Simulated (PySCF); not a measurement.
Gas-phase reaction: 5 SiH3 + 3 C3H4 (propyne) + CH3 → 5 vinylsilane

Method: PySCF energies plus ideal-gas RRHO corrections (1 bar). † marks an energy on the PBE0/def2-TZVP geometry and frequencies; other levels use their own. Open shells (unrestricted): SiH3 (multiplicity 2), CH3 (multiplicity 2); the rest are closed-shell singlets. The harmonic model lacks anharmonicity and excited electronic states, which grow with temperature; levels with a mode under 35 cm⁻¹ are left out. Internal rotation in vinylsilane is treated as a harmonic vibration of one conformer, which makes the entropy rough.

ΔH° and ΔS° at 298 K: BLYP/def2-TZVP† -1101 kJ, -588 J/K; HF/def2-TZVP† -927 kJ, -588 J/K; PBE0/def2-TZVP -1171 kJ, -588 J/K; r2SCAN/def2-TZVP† -1144 kJ, -588 J/K; ωB97X-V/def2-TZVP† -1254 kJ, -588 J/K.

Question: With the heat capacities included, give log10 K (1 bar) at 800, 1000, 1200, 1600, 2500 K from BLYP/def2-TZVP†, HF/def2-TZVP†, PBE0/def2-TZVP, r2SCAN/def2-TZVP†, ωB97X-V/def2-TZVP†.

Answer: 
```
T (K)  BLYP/def2-TZVP†  HF/def2-TZVP†  PBE0/def2-TZVP  r2SCAN/def2-TZVP†  ωB97X-V/def2-TZVP†
-----  ---------------  -------------  --------------  -----------------  ------------------
800               41.1           29.8            45.7               43.9                51.1
1000              26.9           17.8            30.5               29.1                34.9
1200              17.5            9.9            20.5               19.4                24.2
1600               5.9            0.3             8.2                7.3                10.9
2500              -6.1           -9.7            -4.6               -5.2                -2.9
```
